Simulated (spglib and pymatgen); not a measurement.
Space group P-62m (No. 189); a = b = 7.4299 Å, c = 3.9474 Å, α = β = 90.00°, γ = 120.00°

| atom | site | symmetry | x | y | z |
|---|---|---|---|---|---|
| Y | 3g | m2m | 0.5904 | 0.5904 | 0.5000 |
| In | 3f | m2m | 0.2535 | 0.2535 | 0.0000 |
| Cu | 2c | -6.. | 0.3333 | 0.6667 | 0.0000 |
| Cu | 1b | -62m | 0.0000 | 0.0000 | 0.5000 |

How many optical modes are there at Γ, of which symmetry, and which show in IR and Raman spectra?

Point group -6m2, 9 atoms in the primitive cell, 27 modes. Γ = 2A1' + 2A2' + 7E' + A1'' + 4A2'' + 2E''. Acoustic: E' + A2''. IR active: 6E' + 3A2''. Raman active: 2A1' + 6E' + 2E''. Silent: 2A2' + A1''. (Labels as in phonopy's character tables, standard setting.)

Structure: Materials Project mp-1080624, relaxed with DFT. By spglib and pymatgen, symprec 0.01 Å.
